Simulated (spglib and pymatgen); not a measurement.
Space group Fm-3m (No. 225); a = b = c = 9.3123 Å, α = β = γ = 90.00°

```csv
atom,site,symmetry,x,y,z
Cs,8c,-43m,0.2500,0.2500,0.2500
Na,4b,m-3m,0.5000,0.5000,0.5000
Pb,4a,m-3m,0.0000,0.0000,0.0000
F,24e,4m.m,0.0000,0.0000,0.2451
```

Task: Generate every atomic position in the conventional cell.

Result: 40 atoms, in fractional coordinates:

```csv
atom,x,y,z
Cs,0.2500,0.2500,0.2500
Cs,0.2500,0.2500,0.7500
Cs,0.2500,0.7500,0.2500
Cs,0.2500,0.7500,0.7500
Cs,0.7500,0.2500,0.2500
Cs,0.7500,0.2500,0.7500
Cs,0.7500,0.7500,0.2500
Cs,0.7500,0.7500,0.7500
Na,0.0000,0.0000,0.5000
Na,0.0000,0.5000,0.0000
Na,0.5000,0.0000,0.0000
Na,0.5000,0.5000,0.5000
Pb,0.0000,0.0000,0.0000
Pb,0.0000,0.5000,0.5000
Pb,0.5000,0.0000,0.5000
Pb,0.5000,0.5000,0.0000
F,0.0000,0.0000,0.2451
F,0.0000,0.0000,0.7549
F,0.0000,0.2451,0.0000
F,0.0000,0.2549,0.5000
F,0.0000,0.5000,0.2549
F,0.0000,0.5000,0.7451
F,0.0000,0.7451,0.5000
F,0.0000,0.7549,0.0000
F,0.2451,0.0000,0.0000
F,0.2451,0.5000,0.5000
F,0.2549,0.0000,0.5000
F,0.2549,0.5000,0.0000
F,0.5000,0.0000,0.2549
F,0.5000,0.0000,0.7451
F,0.5000,0.2451,0.5000
F,0.5000,0.2549,0.0000
F,0.5000,0.5000,0.2451
F,0.5000,0.5000,0.7549
F,0.5000,0.7451,0.0000
F,0.5000,0.7549,0.5000
F,0.7451,0.0000,0.5000
F,0.7451,0.5000,0.0000
F,0.7549,0.0000,0.0000
F,0.7549,0.5000,0.5000
```

The structure is the DFT-relaxed one (GGA, GGA+U or r2SCAN) of Materials Project entry mp-989556. Analysis: spglib and pymatgen, 0.01 Å.
